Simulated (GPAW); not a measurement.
# A worked fit of the energy against the vacuum, with one run withheld: the (110) slab of Ta (cut from a parent of space group no. 229; 3 atoms in the cell)

```
CELL_PARAMETERS angstrom
      2.87217     0.00000     0.00000
     -3.82956     2.70791     0.00000
      0.00000     0.00000    24.69020
ATOMIC_POSITIONS crystal
  Ta 0.00000 0.00000 0.40502
  Ta 0.00000 0.50000 0.50000
  Ta 0.00000 0.00000 0.59498
```

Method of the run: PBE, GPAW PAW datasets PBE (gpaw-data 1.0.1) (plane waves; GPAW).

Base settings: mode = pw; ecut = 550 eV; xc = PBE; kpts = 9 9 1; mesh shift (steps) = 0 0 0; occupations.name = methfessel-paxton; occupations.width = 0.1 eV; occupations.order = 0; nbands = -9; convergence.density = 1e-05 e/electron.

The last step of the ladder, which sets the zero, is vacuum between outermost atoms (Å) = 20.0.

The starting cell has typed, rounded lattice constants, without a prior relaxation at this level. The slab is cut from that crystal, and its faces are unrelaxed. Its lattice was rescaled by up to half a per cent. Spin polarisation is off.

The differences are negative here: closer images bind.

An empirical form: the interaction of two facing surfaces decays exponentially with the gap, by the tails of the wave functions or, on ionic faces, by the in-plane pattern of charges: ln|ΔF| = a + b·d. One k-point is taken across the vacuum.

```
vacuum (Å)  size of F less the last step's (meV/atom)  ln of it
----------  -----------------------------------------  --------
3.0                                            469.38     6.151
4.0                                            222.02     5.403
5.0                                             60.40     4.101
6.0                                                 ?         ?
7.0                                              5.23     1.654
```

Question: Fit the line to the 4 rows given and predict the withheld one.

Answer: Means: x̄ = 4.7500, ȳ = 4.3272. Σ(x − x̄)(y − ȳ) = -10.07 and Σ(x − x̄)² = 8.750, so b = -1.151 and a = ȳ − b·x̄ = 9.7945; the decay length is 0.87 Å. The largest residual of the fitted rows is 0.21. At x = 6.0 the line gives 2.888, that is 18.0 meV/atom. The run gave 16.85 meV/atom, a miss of 1.15 meV/atom (7 %). The table is a window of a longer ladder. The rows were chosen because the form fits them, the withheld one included, so this shows the method and is no test of the form.

Left out of this page: 2 runs of the series outside the window shown, repeating another row's setting, or not comparable.
